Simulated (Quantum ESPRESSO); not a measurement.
Ca3SbP, space group P4/mmm (No. 123):

```
CELL_PARAMETERS angstrom
      5.32862     0.00000     0.00000
      0.00000     5.32862     0.00000
      0.00000     0.00000     5.49009
ATOMIC_POSITIONS crystal
  Ca 0.00000 0.50000 0.50000
  Ca 0.50000 0.00000 0.50000
  Ca 0.50000 0.50000 0.00000
  Sb 0.00000 0.00000 0.00000
  P  0.50000 0.50000 0.50000
```
The cell was made here from a computed Materials Project entry: strained by +2 % along the cube axis and by -1 % across it, atoms relaxed (PBE without dispersion, pw.x of a modified build of Quantum ESPRESSO, symmetry kept). The parent is Ca3SbP in Pm-3m; whether this form has been observed was not checked. Stability against distortions was not tested.

```tsv
site	Wyckoff letter	site symmetry
Ca1	e	mmm
Ca2	c	4/mmm
Sb	a	4/mmm
P	d	4/mmm
```

Cores are frozen. Ca, Sb, P had no test against all-electron runs. Spin–orbit coupling is left out, a limit on Sb.

**Question.** Where does symmetry force the field gradient to vanish or to be axial, and what does a PBE PAW density (pw.x of Quantum ESPRESSO, JTH datasets) with the all-electron reconstruction of Petrilli and co-workers give?

**Answer.** 
```csv
site,by symmetry,Vzz (a.u.),η_Q
Ca1,η is free,-0.898,0.02
Ca2,"axial, η = 0 (an axis of order 3 or more)",-0.722,0.00
Sb,"axial, η = 0 (an axis of order 3 or more)",0.257,0.00
P,"axial, η = 0 (an axis of order 3 or more)",0.106,0.00
```
